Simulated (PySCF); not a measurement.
Gas-phase reaction: SiCl2 = Si + Cl2

Energies from PySCF, thermal terms from the rigid-rotor harmonic-oscillator model, ideal gas at 1 bar. 'Table' is the NASA 1993 thermochemical table (part measured, part estimated). † marks an energy on the PBE0/def2-TZVP geometry and frequencies. Open shells (unrestricted): Si (multiplicity 3); the rest are closed-shell singlets. Spin-orbit splitting is ignored; it lowers the true energy and changes the entropy of Si. The table's entry may be an old estimate for SiCl2 (not checked at source).

ωB97X-V/def2-TZVP† gives ΔH°(298 K) = 625.7 kJ.

Problem. What does BLYP/def2-TZVP† give, and where does the table lie?

Solution. BLYP/def2-TZVP†: 598.5 kJ. Table: 618.6 kJ.
